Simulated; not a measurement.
**Ba3PN (model cell, started as antiperovskite): a soft mode frozen in**

Aim: this structure of Ba3PN (model cell, started as antiperovskite) is to be tested for unstable modes, and one is followed downhill.

Program: an electronic-structure code. Level of theory: DFT PBEsol, scalar-relativistic, plane waves, PAW; PAW set soft_1. Results are calculated unless marked as measured.

The structure was built from a prototype and need not be the compound's stable phase.

**1. The structure**

It takes space group Pm-3m (No. 221, cubic). Conventional cell: a = 5.312 Å, b = 5.312 Å, c = 5.312 Å, α = 90.00°, β = 90.00°, γ = 90.00°. Nearest to P lie 12 Ba at 3.76 Å. Nearest to N lie 6 Ba at 2.66 Å. Nearest to Ba lie 2 N at 2.66 Å and 8 Ba at 3.76 Å and 4 P at 3.76 Å. Farther neighbours and most contacts between anions are not listed.

**2. Phonons on a q mesh**

The cell comes from relaxations at this level that are not shown. Stability and thermal properties need the whole zone. Linear response on a 2×2×2 q mesh gives force constants as far as a supercell of that size would.

Input file input.yaml:

```yaml
crystal:
  lattice:
    - [5.3115276496, 0.0, 0.0]
    - [0.0, 5.3115276496, 0.0]
    - [0.0, 0.0, 5.3115276496]
  atoms:
    - { symbol: P, position: [0.0, 0.0, 0.0] }
    - { symbol: "N", position: [0.5, 0.5, 0.5] }
    - { symbol: Ba, position: [0.5, 0.5, 0.0] }
    - { symbol: Ba, position: [0.5, 0.0, 0.5] }
    - { symbol: Ba, position: [0.0, 0.5, 0.5] }
kpoints:
  mp_grid: { grid: [8, 8, 8] }
hamiltonian:
  xc: pbesol
  pseudopotentials: { kind: paw, paw: { folder: soft_1 }, xc_functional: pbe }
scf:
  occupations: { method: methfessel_paxton, width: 0.2 }
output:
  eigenvalues: true
phonons:
  method: dfpt
  qmesh: [2, 2, 2]
  temperatures: { t_max: 1000, t_step: 50 }
  qpath:
    path:
      - [[0.0, 0.0, 0.0], [0.0, 0.5, 0.0], [0.5, 0.5, 0.0], [0.0, 0.0, 0.0], [0.5, 0.5, 0.5], [0.0, 0.5, 0.0]]
      - [[0.5, 0.5, 0.5], [0.5, 0.5, 0.0]]
    npoints: 10
```

The run is started by

```
$ dft run input.yaml --threads 4 --pin off --max-ram 16384MiB --backend cpu --events-out ev --progress --plain --runs-dir out
```

Numbers of over 12 decimals in the logs are rounded to 6 here.

Log:

```text
Engine: dft, aarch64-unknown-linux-gnu
Pseudopotentials: kind: paw
Pseudopotential: P, paw, valence charge 5, recommended cutoff 420 eV (normal), soft_1/P.paw
Pseudopotential: N, paw, valence charge 5, recommended cutoff 420 eV (normal), soft_1/N.paw
Pseudopotential: Ba, paw, valence charge 10, recommended cutoff 420 eV (normal), soft_1/Ba.paw
Functional definition: PBEsol
  exchange = pbesol_x
  correlation = pbesol_c
Crystal: 5 atoms, lattice volume = 149.851 Å³
Basis set: ecut = 420 eV, 2945 PW (Γ), exchange–correlation on 72×72×72 points (8 copies of the dense FFT grid, shifted against one another)
Bands: 25, of which v1, the nominal top of the filled ones, is band 20 counted from 1 (19 counted from 0)
Symmetry: 48 space group operations
k-points: 35 of 512
Non-local potential: P, projectors of the file, l = 0: 2, l = 1: 2, l = 2: 1
Non-local potential: N, projectors of the file, l = 0: 2, l = 1: 2, l = 2: 1
Non-local potential: Ba, projectors of the file, l = 0: 3, l = 1: 2, l = 2: 2, l = 3: 2
PAW form: soft (Blöchl's): semilocal exchange-correlation on the pseudo side does not see the compensation charge
PAW frozen core: P, regenerated for the run's functional, and the local potential with it (the file was generated under x = pbe(κ = 0.804, μ = 0.219515), c = pbe(β = 0.066725))
PAW frozen core: N, regenerated for the run's functional, and the local potential with it (the file was generated under x = pbe(κ = 0.804, μ = 0.219515), c = pbe(β = 0.066725))
PAW frozen core: Ba, regenerated for the run's functional, and the local potential with it (the file was generated under x = pbe(κ = 0.804, μ = 0.219515), c = pbe(β = 0.066725))
PAW one-centre angular grid: P, 110 points (default); XC on 64 Gauss nodes
PAW one-centre angular grid: N, 110 points (default); XC on 64 Gauss nodes
PAW one-centre angular grid: Ba, 194 points (default); XC on 64 Gauss nodes
Initial density: superposition of atomic densities (chi_scale 0.1, normalization cell, long waves kept (reshape's long-wave potential 0.00 eV rms))
Initial wavefunctions: pseudopotential atomic-orbital guess
Functional: x = pbesol(κ = 0.804, μ = 0.123457), c = pbesol(β = 0.046)
SCF iter   1: F=—  HF=-18710.704558 eV  |F-HF|=—  |Δ(HF+E_count)|=         —  Δρ=2.30e-2  dr2=1.98e0  ethr=3.10e-3  ⟨swp⟩=9.3  Hψ=10738  notcnv=0
automatic band count: the SCF goes on with 30 bands, as 25 were too few: the levels above may hold too much charge
preconditioner: auto → Resta (q_TF=auto, 2.189 Å⁻¹)  ε∞=3.3  [insulator: Δε(μ)=0.269 eV  Ē_g=11.606 eV  σ=0.200 eV  W_gap=0.73  n_scr=26 (ndim 8)  ℏωp=17.7 eV  f_vac=0.000  D(μ)=0.07/eV (n_scr^D=0)  ε∞_Penn≈3.3]
SCF iter   2: F=—  HF=-18710.340832 eV  |F-HF|=—  |Δ(HF+E_count)|=   3.64e-1  S|Δr|=    0.00e0  Δρ=1.73e-2  dr2=4.41e-1  ethr=3.10e-3  ⟨swp⟩=2.1  Hψ=1765  notcnv=0  defer=110
preconditioner: auto → Kerker (q_TF=auto, 2.189 Å⁻¹)  [metal: Δε(μ)=0.118 eV  Ē_g=11.468 eV  σ=0.200 eV  W_gap=0.46  n_scr=26 (ndim 8)  ℏωp=17.7 eV  f_vac=0.000  D(μ)=0.15/eV (n_scr^D=0)]
SCF iter   3: F=—  HF=-18710.275488 eV  |F-HF|=—  |Δ(HF+E_count)|=   6.53e-2  S|Δr|=    0.00e0  Δρ=7.36e-3  dr2=1.55e-1  ethr=1.10e-3  ⟨swp⟩=2.0  Hψ=1460  notcnv=0  defer=110
SCF iter   4: F=—  HF=-18710.253933 eV  |F-HF|=—  |Δ(HF+E_count)|=   2.16e-2  S|Δr|=    0.00e0  Δρ=2.00e-3  dr2=1.10e-2  ethr=3.87e-4  ⟨swp⟩=2.2  Hψ=1577  notcnv=0  defer=110
SCF iter   5: F=—  HF=-18710.253629 eV  |F-HF|=—  |Δ(HF+E_count)|=   3.04e-4  S|Δr|=    0.00e0  Δρ=4.55e-4  dr2=5.81e-4  ethr=2.74e-5  ⟨swp⟩=2.3  Hψ=1493  notcnv=0  defer=109
SCF iter   6: F=—  HF=-18710.253727 eV  |F-HF|=—  |Δ(HF+E_count)|=   9.74e-5  S|Δr|=    0.00e0  Δρ=1.36e-4  dr2=4.60e-5  ethr=1.45e-6  ⟨swp⟩=3.0  Hψ=1605  notcnv=0  defer=109
SCF iter   7: F=—  HF=-18710.253740 eV  |F-HF|=—  |Δ(HF+E_count)|=   1.37e-5  S|Δr|=    0.00e0  Δρ=3.17e-5  dr2=2.86e-6  ethr=1.15e-7  ⟨swp⟩=2.0  Hψ=1149  notcnv=0  defer=109
SCF iter   8: F=—  HF=-18710.253739 eV  |F-HF|=—  |Δ(HF+E_count)|=   1.70e-6  S|Δr|=    0.00e0  Δρ=6.67e-6  dr2=7.91e-8  ethr=7.15e-9  ⟨swp⟩=2.1  Hψ=1185  notcnv=0  defer=109
SCF iter   9: F=—  HF=-18710.253739 eV  |F-HF|=—  |Δ(HF+E_count)|=   5.13e-9  S|Δr|=    0.00e0  Δρ=1.32e-6  dr2=4.17e-9  ethr=1.98e-10  ⟨swp⟩=2.5  Hψ=1388  notcnv=0  defer=109
SCF iter  10: F=—  HF=-18710.253739 eV  |F-HF|=—  |Δ(HF+E_count)|=  3.97e-10  S|Δr|=    0.00e0  Δρ=2.37e-7  dr2=1.43e-10  ethr=1.04e-11  ⟨swp⟩=2.4  Hψ=1400  notcnv=0  defer=109
SCF iter  11: F=-18710.253739 eV  HF=-18710.253739 eV  |F-HF|=7.28e-12  |Δ(HF+E_count)|=  3.64e-12  S|Δr|=    0.00e0  Δρ=5.42e-8  dr2=7.02e-12  ethr=1.00e-12  ⟨swp⟩=14.7  Hψ=7371  notcnv=0
SCF 1 converged in 11 iterations: F = -18710.253739 eV  dr2 = 7.02e-12
  greatest PAW one-centre occupation: 0.956 electrons in one spin orbital (limit 2), on the Ba atom at site 4 (counted from 0), in its partial waves of l = 0
Initial density: read from a saved state, or passed on in memory by an earlier SCF of this step, an earlier step, the calling program or the single point that the run made first
iter 1 solved again at ethr=2.55e-6 eV; its pass at ethr=3.10e-3 eV (dr2=1.02e-3 eV) is discarded
SCF iter   1: F=—  HF=-18710.253736 eV  |F-HF|=—  |Δ(HF+E_count)|=         —  Δρ=2.63e-6  dr2=1.10e-8  ethr=2.55e-6  ⟨swp⟩=3.4  Hψ=6921  notcnv=0
eigensolver tolerance schedule: the retry pair's looser diagonalisation over-reported the residual by 93004.64 of it (diagonalisation noise at an unbounded share of the residual, at the tolerance the schedule requests for it); recorded, not acted on — ethr = c·dr2/N_el stays at c = 1.0e-1
preconditioner: auto → Kerker (q_TF=auto, 2.189 Å⁻¹)  [metal: Δε(μ)=0.084 eV  Ē_g=10.406 eV  σ=0.200 eV  W_gap=0.34  n_scr=26 (ndim 8)  ℏωp=17.7 eV  f_vac=0.000  D(μ)=0.45/eV (n_scr^D=0)]
SCF iter   2: F=—  HF=-18710.253739 eV  |F-HF|=—  |Δ(HF+E_count)|=   2.30e-6  S|Δr|=    0.00e0  Δρ=1.25e-6  dr2=2.73e-9  ethr=2.74e-11  ⟨swp⟩=4.1  Hψ=2512  notcnv=0
SCF iter   3: F=—  HF=-18710.253739 eV  |F-HF|=—  |Δ(HF+E_count)|=  4.98e-10  S|Δr|=    0.00e0  Δρ=8.33e-7  dr2=1.15e-9  ethr=6.83e-12  ⟨swp⟩=1.0  Hψ=875  notcnv=0
SCF iter   4: F=—  HF=-18710.253739 eV  |F-HF|=—  |Δ(HF+E_count)|=  2.15e-10  S|Δr|=    0.00e0  Δρ=5.70e-7  dr2=5.36e-10  ethr=2.88e-12  ⟨swp⟩=1.0  Hψ=876  notcnv=0
SCF iter   5: F=—  HF=-18710.253739 eV  |F-HF|=—  |Δ(HF+E_count)|=  9.09e-11  S|Δr|=    0.00e0  Δρ=3.94e-7  dr2=2.54e-10  ethr=1.34e-12  ⟨swp⟩=1.0  Hψ=875  notcnv=0
SCF iter   6: F=—  HF=-18710.253739 eV  |F-HF|=—  |Δ(HF+E_count)|=  5.09e-11  S|Δr|=    0.00e0  Δρ=2.42e-7  dr2=9.76e-11  ethr=1.00e-12  ⟨swp⟩=1.0  Hψ=875  notcnv=0
SCF iter   7: F=—  HF=-18710.253739 eV  |F-HF|=—  |Δ(HF+E_count)|=  1.09e-11  S|Δr|=    0.00e0  Δρ=1.94e-7  dr2=6.26e-11  ethr=1.00e-12  ⟨swp⟩=1.0  Hψ=875  notcnv=0
SCF iter   8: F=-18710.253739 eV  HF=-18710.253739 eV  |F-HF|=3.64e-12  |Δ(HF+E_count)|=  2.18e-11  S|Δr|=    0.00e0  Δρ=3.51e-8  dr2=2.28e-12  ethr=1.00e-12  ⟨swp⟩=2.2  Hψ=2699  notcnv=0
SCF 2 converged in 8 iterations: F = -18710.253739 eV  dr2 = 2.28e-12
NSCF: frozen V_eff on 35 k-points
NSCF: frozen V_eff on 125 k-points
DFPT response loops at q = (0, 0, 0) (fractional): preconditioner auto → Kerker (q_TF=auto, 2.189 Å⁻¹) (partly filled bands, converged f_vac=0.000); β = 1.00, the filter's whole step (`scf.mixing.beta` (0.50) is not read by the response loops under this deck's `scf.mixing.preconditioner`; to damp them name `kerker` or `kerker_dos`, under which they read `scf.mixing.beta`, and type it under 1.00, their step now; both keys bind the ground state too); Broyden in place of MSR1
NSCF: frozen V_eff on 250 k-points
DFPT response loops at q = (0, 0, -0.5) (fractional): mixed as the last ones told, above
NSCF: frozen V_eff on 250 k-points
DFPT response loops at q = (0, -0.5, -0.5) (fractional): mixed as the last ones told, above
NSCF: frozen V_eff on 250 k-points
DFPT response loops at q = (-0.5, -0.5, -0.5) (fractional): mixed as the last ones told, above
SCF converged after 11 iterations
Stability not checked: this state was not tested for a lower state beside it, because cold or Methfessel-Paxton smearing, or corrected tetrahedra, fill the levels in a way that the test cannot read (fill_not_monotonic; see scf.lower_state_search)
Free energy (F): -18710.253739 eV
Harris-Foulkes:  -18710.253739 eV  (|F-HF|=7.28e-12)
Internal energy: -18710.258411 eV  (E = F + TS)
E sigma→0 (E₀):  -18710.254907 eV
Entropy (-TS):   0.004672 eV (0.934 meV/atom)
Fermi energy:    8.750875 eV
Step filling:    the computed levels leave a gap of 0.0000 eV = 0.0 smearing widths at the electron count; against every level under it full and every level over it empty, smearing changes F+E_penalty+E_count by +1.579 meV and its σ→0 estimate by +0.411 meV
--- Per-component energies (eV) ---
  E_band       = -108.401640
  E_kinetic    = 673.301499
  E_local      = -1280.234136  (includes V_loc(G=0)·N_el)
  E_nonlocal   = 352.478881
  E_hartree    = 411.541051
  E_xc         = -720.484690
  E_vxc        = -520.487321  (∫ρ·V_xc dr)
  E_paw        = -15997.282180  (= ΣΔE_a)
  E_vpaw       = -156.543419  (= ΣTr[D̂ρ^β])
  E_aug_tail   = 0.000776  (compensation charges beyond the density's cutoff)
  E_ewald      = -2150.108120
  E_core_change = 0.528508  (= ΣΔE_core)
  E_smearing   = 0.004672  (= −TS)
  E_closure    = 0.000000  (closes the sum)
  Σ components = -18710.253739   (vs F -18710.253739, Δ=0.00e0)
--- Band table (eV; the first three rows and the last of 35) ---
  k-point 0: bands = [... 16 lower, 7.9492, 8.6628, 8.6628, 8.7738, 8.7738, 8.7738, 9.1038, 9.1038, ... 6 higher]
  k-point 1: bands = [... 16 lower, 7.8137, 8.4236, 8.6899, 8.6899, 8.8164, 8.9548, 9.1563, 9.4438, ... 6 higher]
  k-point 2: bands = [... 16 lower, 7.5865, 7.6918, 8.5970, 8.5970, 9.2483, 9.3023, 9.4240, 10.1452, ... 6 higher]
  k-point 34: bands = [... 16 lower, 6.0864, 7.6815, 7.6815, 7.6815, 10.4037, 10.4037, 10.4037, 10.4273, ... 6 higher]
--- Phonons (Γ-DFPT): 4 representative perturbations + reference (Σ response iterations 12) ---
  ASR residual: 3.703e-5 → 0.000e0 eV/Å²; symmetrization residual: 3.331e-6 eV/Å²
  ASR residual per site (eV/Å²): 1.05e-6 3.70e-5 1.70e-5 1.70e-5 1.70e-5
  Γ frequencies (cm⁻¹): -226.57 -226.57 -226.57 -59.26 -59.26 -59.26 0.00 0.00 0.00 34.21 34.21 34.21 124.50 124.50 124.50
--- Phonons (arbitrary-q DFPT): 4 irreducible q on the 2×2×2 mesh ---
  q = [0.0000, 0.0000, 0.0000] (star 1, of the zone-centre solve; hermiticity 1.25e-6, symmetrization 9.87e-14): -226.57 -226.57 -226.57 -59.26 -59.26 -59.26 0.00 0.00 0.00 34.21 34.21 34.21 124.50 124.50 124.50
  q = [0.0000, 0.0000, -0.5000] (star 3, 9 solved perturbations in 975 linear systems a pass and spin channel, the states on 125 of 512 k-point pairs; hermiticity 7.14e-7, symmetrization 2.14e-8): -118.35 -118.35 -31.51 10.22 10.22 46.52 46.52 75.34 75.34 79.42 110.04 113.17 113.17 162.10 353.58
  q = [0.0000, -0.5000, -0.5000] (star 3, 9 solved perturbations in 975 linear systems a pass and spin channel, the states on 125 of 512 k-point pairs; hermiticity 6.11e-7, symmetrization 1.60e-8): -52.81 -30.34 -30.34 25.84 25.84 87.40 87.75 88.57 102.87 112.47 112.47 152.41 161.87 351.80 351.80
  q = [-0.5000, -0.5000, -0.5000] (star 1, 4 solved perturbations in 350 linear systems a pass and spin channel, the states on 125 of 512 k-point pairs; hermiticity 1.23e-7, symmetrization 3.86e-9): -52.74 -52.74 -52.74 33.52 33.52 33.52 87.70 87.70 111.79 111.79 111.79 178.55 375.85 375.85 375.85
  sum rule: each row above includes the acoustic sum rule's correction from the zone centre's row sums; it moved no ω² by more than (0.85 cm⁻¹)²
  mesh force constants: q→R imaginary residual 6.30e-18; ASR residual 3.703e-5 → 0.000e0 eV/Å²; symmetrization residual 6.217e-15 eV/Å²
  interpolated dispersion: 62 rows × 15 modes
  density of states and harmonic sums: on the 12×12×12 q-mesh, interpolated from the force constants of a 2×2×2 supercell (no non-analytic term)
  largest difference from the sums on the solved wave vectors: F 1.78e-1 eV, S 1.94e-4 and C_V 5.23e-5 eV/K
  zero-point energy: 0.087237 eV/cell   skipped modes (ω ≤ 0): 333, of them read as no rigid motion or as one in doubt: 330 (3.932e0 modes/cell left out, lowest -226.57 cm⁻¹)   left out of the sums: 2.62e-1 of the cell's modes: C_V's classical limit lies that fraction below 3 k_B per atom; for a crystal, a wire or a layer, F and S can be off by more, and a phonons.interpolated_qmesh denser along its periods is the remedy for the sampling
```

Wall time 4 min (4 threads of Arm Neoverse V2, shared host); peak memory 1.6 GiB.

Numbers from this step:

| Quantity | Value |
| --- | --- |
| volume per atom | 29.97 Å³ |
| gap on the k-mesh | 0 eV |
| sum-rule residual before enforcement | 3.70e-5 eV/Å² |
| lowest frequency on the path | -226.6 cm⁻¹ |
| point group | m-3m |
| highest frequency on the path or at a solved wavevector | 375.9 cm⁻¹ |
| highest optical mode at the zone centre (no LO-TO term) | 124.5 cm⁻¹ |
| lowest optical zone-centre mode | -226.6 cm⁻¹ |
| lowest mode on the q mesh (acoustic modes at Γ apart) | -226.6 cm⁻¹ |

Frequencies (cm⁻¹) solved at each irreducible wavevector; negative means imaginary. Frequencies by wavevector, by row:

```tsv
q in reciprocal lattice units	star	mode 1	mode 2	mode 3	mode 4	mode 13	mode 14	mode 15
0 0 0	1	-226.6	-226.6	-226.6	-59.3	124.5	124.5	124.5
0 0 -0.5	3	-118.3	-118.3	-31.5	10.2	113.2	162.1	353.6
0 -0.5 -0.5	3	-52.8	-30.3	-30.3	25.8	161.9	351.8	351.8
-0.5 -0.5 -0.5	1	-52.7	-52.7	-52.7	33.5	375.9	375.9	375.9
```

Interpolated from a 2×2×2 q mesh. Phonon branches along the path, in cm⁻¹:

```tsv
point	branch 1	branch 2	branch 3	branch 4	branch 12	branch 13	branch 14	branch 15
Γ	-227	-227	-227	-59	34	124	124	124
halfway	-179	-179	-49	-49	120	120	138	196
X	-118	-118	-32	10	113	113	162	354
halfway	-60	-51	-45	21	125	154	245	352
M	-53	-30	-30	26	152	162	352	352
halfway	-123	-55	-40	-38	119	143	220	224
Γ	-227	-227	-227	-59	34	124	124	124
halfway	-55	-41	-41	26	152	243	243	246
R	-53	-53	-53	34	179	376	376	376
halfway	-53	-46	-32	11	162	263	268	358
X	-118	-118	-32	10	113	113	162	354
jump to R	-53	-53	-53	34	179	376	376	376
halfway	-53	-44	-44	34	171	286	364	364
M	-53	-30	-30	26	152	162	352	352
```

Symmetry leaves 4 wavevectors to solve. The lowest mode among them, the acoustic zeros apart, lies at Γ and is imaginary, 226.6i cm⁻¹, so the energy falls along it.

**3. The mode frozen in, largest atomic shift 0 Å**

The mode followed lies at q = (0, 0, -0.5) with frequency 118.3i cm⁻¹ and is 2-fold degenerate, one of the unstable modes though not the softest. At small amplitude the distorted cell has space group no. 11 by a symmetry search on the positions. The undistorted cell that holds it gives the zero of energy on the same k mesh.

System of this step: Ba3PN (model cell, started as antiperovskite). The structure is cubic, space group Pm-3m (No. 221). Conventional cell: a = 5.312 Å, b = 5.312 Å, c = 5.312 Å, α = 90.00°, β = 90.00°, γ = 90.00°. Nearest to P lie 12 Ba at 3.76 Å. Nearest to N lie 6 Ba at 2.66 Å. Ba has 2 N at 2.66 Å and 4 P at 3.76 Å and 8 Ba at 3.76 Å nearest. Nearest to Ba lie 2 N at 2.66 Å and 4 P at 3.76 Å and 8 Ba at 3.76 Å. Farther neighbours and most contacts between anions are not listed.

Input file input.yaml:

```yaml
crystal:
  lattice:
    - [5.3115276496, 0.0, 0.0]
    - [0.0, 5.3115276496, 0.0]
    - [0.0, 0.0, 10.6230552991]
  atoms:
    - { symbol: P, position: [0.0, 0.0, 0.0] }
    - { symbol: P, position: [0.0, 0.0, 0.5] }
    - { symbol: "N", position: [0.5, 0.5, 0.25] }
    - { symbol: "N", position: [0.5, 0.5, 0.75] }
    - { symbol: Ba, position: [0.5, 0.5, 0.5] }
    - { symbol: Ba, position: [0.5, 0.5, 0.0] }
    - { symbol: Ba, position: [0.5, 0.0, 0.25] }
    - { symbol: Ba, position: [0.5, 0.0, 0.75] }
    - { symbol: Ba, position: [0.0, 0.5, 0.25] }
    - { symbol: Ba, position: [0.0, 0.5, 0.75] }
kpoints:
  mp_grid: { grid: [8, 8, 4] }
hamiltonian:
  xc: pbesol
  pseudopotentials: { kind: paw, paw: { folder: soft_1 }, xc_functional: pbe }
scf:
  occupations: { method: methfessel_paxton, width: 0.2 }
output:
  forces: true
  stress: true
  eigenvalues: true
```

Log:

```text
[...]
Crystal: 10 atoms, lattice volume = 299.701 Å³
Basis set: ecut = 420 eV, 5851 PW (Γ), exchange–correlation on 72×72×144 points (8 copies of the dense FFT grid, shifted against one another)
Bands: 50, of which v1, the nominal top of the filled ones, is band 40 counted from 1 (39 counted from 0)
Symmetry: 32 space group operations
[...]
k-points: 45 of 256
[...]
k-point 0: bands = [... 36 lower, 8.5079, 8.6629, 8.6629, 8.7738, 8.7738, 8.7738, 9.1038, 9.1038, ... 6 higher]
  k-point 1: bands = [... 36 lower, 8.5315, 8.5315, 8.6899, 8.6899, 8.8164, 8.9548, 9.1563, 9.4438, ... 6 higher]
  k-point 2: bands = [... 36 lower, 8.5969, 8.5969, 8.5969, 8.5969, 9.2484, 9.2484, 9.3023, 9.3023, ... 6 higher]
  k-point 44: bands = [... 36 lower, 7.3033, 7.3033, 7.3033, 7.3033, 10.8010, 10.8010, 10.9697, 10.9697, ... 6 higher]
[key lines of the parts left out:]
SCF converged after 8 iterations
Free energy (F): -37420.507478 eV
Fermi energy:    8.750859 eV
P = ⅓ Tr σ = -0.0095 GPa (-0.095 kbar)
```

It took 9.8 s on 4 threads; peak memory 0.98 GiB.

This step gave:

| Quantity | Value |
| --- | --- |
| pressure | -0.009457 GPa |
| energy from the undistorted cell | 0 meV/atom |

The run ends at a pressure of -0.01 GPa.

**4. The mode frozen in, largest atomic shift 0.14 Å**

The atoms are moved along the unstable eigenvector, the largest shift by 0.14 Å, with the cell fixed.

Input file input.yaml:

```yaml
crystal:
  lattice:
    - [5.3115276496, 0.0, 0.0]
    - [0.0, 5.3115276496, 0.0]
    - [0.0, 0.0, 10.6230552991]
  atoms:
    - { symbol: P, position: [0.0, 0.0, 0.0] }
    - { symbol: P, position: [0.0, 0.0, 0.5] }
    - { symbol: "N", position: [0.4760412063, 0.5109867194, 0.25] }
    - { symbol: "N", position: [0.5239587937, 0.4890132806, 0.75] }
    - { symbol: Ba, position: [0.5, 0.5, 0.5] }
    - { symbol: Ba, position: [0.5, 0.5, 0.0] }
    - { symbol: Ba, position: [0.504942248, -0.0003899818, 0.25] }
    - { symbol: Ba, position: [0.495057752, 0.0003899818, 0.75] }
    - { symbol: Ba, position: [0.0008504353, 0.4977336467, 0.25] }
    - { symbol: Ba, position: [-0.0008504353, 0.5022663533, 0.75] }
kpoints:
  mp_grid: { grid: [8, 8, 4] }
hamiltonian:
  xc: pbesol
  pseudopotentials: { kind: paw, paw: { folder: soft_1 }, xc_functional: pbe }
scf:
  occupations: { method: methfessel_paxton, width: 0.2 }
output:
  forces: true
  stress: true
  eigenvalues: true
  write_density: true
  write_potential: true
  elf: true
  volumetric_format: npy
```

Log:

```text
[...]
Crystal: 10 atoms, lattice volume = 299.701 Å³
Basis set: ecut = 420 eV, 5851 PW (Γ), exchange–correlation on 72×72×144 points (8 copies of the dense FFT grid, shifted against one another)
Bands: 50, of which v1, the nominal top of the filled ones, is band 40 counted from 1 (39 counted from 0)
Symmetry: 4 space group operations
[...]
k-points: 102 of 256
[...]
k-point 0: bands = [... 36 lower, 8.5004, 8.5255, 8.6573, 8.6797, 8.7097, 8.7586, 9.0941, 9.1317, ... 6 higher]
  k-point 1: bands = [... 36 lower, 8.3698, 8.4657, 8.5261, 8.6799, 8.8125, 8.9609, 9.3602, 9.3748, ... 6 higher]
  k-point 2: bands = [... 36 lower, 8.3712, 8.3712, 8.5895, 8.5895, 9.2438, 9.2438, 9.4244, 9.4244, ... 6 higher]
  k-point 101: bands = [... 36 lower, 7.3052, 7.3052, 7.3164, 7.3164, 10.7313, 10.7313, 10.9500, 10.9500, ... 6 higher]
[key lines of the parts left out:]
SCF converged after 9 iterations
Free energy (F): -37420.518332 eV
Fermi energy:    8.715704 eV
P = ⅓ Tr σ = -0.0764 GPa (-0.764 kbar)
```

It took 30 s on 4 threads; peak memory 1.4 GiB; 2 min of CPU time.

This step gave:

| Item | Value |
| --- | --- |
| pressure | -0.07643 GPa |
| energy from the undistorted cell | -1.104 meV/atom |

The energy, extrapolated to zero smearing, is -1.10 meV/atom against the undistorted cell.

The run ends at a pressure of -0.08 GPa, with forces up to 0.13 eV/Å.

(Part 1 of 3 ends here.)

[Logs are printed without paths, hosts, clocks, repeated set-up lines and the standing remarks that a program may print on its own settings, such as how far it seeks lower states.]

[Hosts, paths, dates, database ids (printed as entryN), source tags and the programs' standing remarks are cut or masked in the printed files.]
